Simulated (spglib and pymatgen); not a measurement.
# NdH₆SNO₁₀ structure problem

```cif
data_H12N2Nd2O20S2
_chemical_formula_sum 'Nd2 H12 S2 N2 O20'
_space_group_name_H-M_alt 'P21/m'
_space_group_IT_number 11
_space_group_name_Hall '-P 2yb'
_cell_length_a 6.15458
_cell_length_b 6.97092
_cell_length_c 8.92427
_cell_angle_alpha 90.000
_cell_angle_beta 93.698
_cell_angle_gamma 90.000
loop_
_atom_site_label
_atom_site_type_symbol
_atom_site_symmetry_multiplicity
_atom_site_Wyckoff_symbol
_atom_site_fract_x
_atom_site_fract_y
_atom_site_fract_z
_atom_site_occupancy
Nd1 Nd 2 e 0.15790 0.25000 0.78840 1
H1 H 4 f 0.21710 0.63580 0.44260 1
H2 H 4 f 0.39180 0.58770 0.09790 1
H3 H 4 f 0.47200 0.05280 0.22640 1
S1 S 2 e 0.99470 0.25000 0.11590 1
N1 N 2 e 0.32330 0.25000 0.47530 1
O1 O 2 e 0.21600 0.25000 0.05960 1
O2 O 2 e 0.15640 0.75000 0.02160 1
O3 O 4 f 0.96470 0.07900 0.20800 1
O4 O 2 e 0.41840 0.25000 0.35710 1
O5 O 4 f 0.27440 0.09480 0.53950 1
O6 O 2 e 0.16910 0.75000 0.38650 1
O7 O 4 f 0.51830 0.55050 0.16260 1
```

Compute the powder pattern for Cu Kα radiation (λ = 1.54184 Å).

Simulated powder pattern, Cu Kα, λ = 1.54184 Å (kinematic, ideal powder, no thermal factors, no anomalous dispersion; the 30 strongest lines at most, above 1 %, up to 2θ = 90°):

```csv
2θ (°),d (Å),I/Imax (%),hkl
9.93,8.906,26,(001)
14.42,6.142,50,(100)
16.15,5.489,80,(011)
18.07,4.910,80,(101)
19.26,4.608,100,(110)
19.94,4.453,20,(002)
23.92,3.721,25,(-1 0 2)
25.56,3.485,50,(020)
27.17,3.283,33,(-1 1 2)
29.47,3.031,29,(120)
30.10,2.969,24,(003)
31.42,2.847,29,(201)
31.48,2.842,36,(121)
32.79,2.731,17,(013)
34.01,2.636,28,(211)
34.39,2.608,23,(103)+(-2 0 2)
35.16,2.552,32,(-1 1 3)
35.28,2.544,17,(-1 2 2)
36.80,2.442,26,(-2 1 2)+(113)
38.89,2.316,9.7,(212)
39.94,2.257,18,(-2 2 1)
42.28,2.138,13,(-1 0 4)
42.59,2.123,20,(-1 3 1)
42.63,2.121,14,(014)
43.33,2.088,28,(123)+(-2 2 2)
46.74,1.944,18,(-3 1 1)
46.94,1.936,11,(132)
48.05,1.894,14,(311)
49.84,1.830,14,(033)
52.77,1.735,13,(-2 3 2)+(133)
```

The structure is the DFT-relaxed one (GGA, GGA+U or r2SCAN) of Materials Project entry mp-1204580. Analysis: spglib and pymatgen, 0.01 Å.
